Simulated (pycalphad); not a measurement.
An equivalent pycalphad script:

```python
from pycalphad import Database, equilibrium, calculate, variables as v
import numpy as np
db = Database('COST507.tdb')
comps = ['W', 'AL', 'VA']
phases = ['AL12W', 'AL2W', 'AL4W', 'AL5W', 'AL77W23', 'AL7W3', 'BCC_A2', 'FCC_A1', 'LIQUID']
eq = equilibrium(db, comps, phases, {v.X('AL'): 0.0745, v.T: np.arange(3050, 499, -100), v.P: 101325, v.N: 1}, output=['HM', 'SM'])
```

All values are pycalphad results on the COST 507 light-alloy database (1999) (1 atm), not direct measurements. No gas phase is included, though pure Al would boil below 3050 K. The data set is of 1999 and partly superseded. Phase fractions are per mole of atoms. Kinetics are ignored, which matters at the lower temperatures.

Results at three of the temperatures:

```
T = 2850.00 K, P = 101325 Pa, N = 1 mol of atoms
G = -199575 J/mol, H = 77971 J/mol, S = 97.38 J/(mol K)  (SER reference)
chemical potentials (J/mol): W -197874, Al -220707
phase             fraction       x(W)      x(Al)
BCC_A2              0.9569     0.9498     0.0502
LIQUID              0.0431     0.3875     0.6125
```

```
T = 1850.00 K, P = 101325 Pa, N = 1 mol of atoms
G = -109535 J/mol, H = 42683 J/mol, S = 82.28 J/(mol K)  (SER reference)
chemical potentials (J/mol): W -108666, Al -120332
phase             fraction       x(W)      x(Al)
BCC_A2              1.0000     0.9255     0.0745
```

```
T = 1650.00 K, P = 101325 Pa, N = 1 mol of atoms
G = -93424 J/mol, H = 36568 J/mol, S = 78.78 J/(mol K)  (SER reference)
chemical potentials (J/mol): W -92629, Al -103309
phase             fraction       x(W)      x(Al)
BCC_A2              1.0000     0.9255     0.0745
```

Changes of the phase set, refined by bisection:

| T (K) | phases above | phases below |
|---|---|---|
| 2210.3 | bcc + liquid | bcc |
| 972.7 | bcc | AL4W + bcc |

Database names, with the compositions (at.%) that they take in these runs: AL4W: Al 80 W 20. BCC_A2 is bcc.
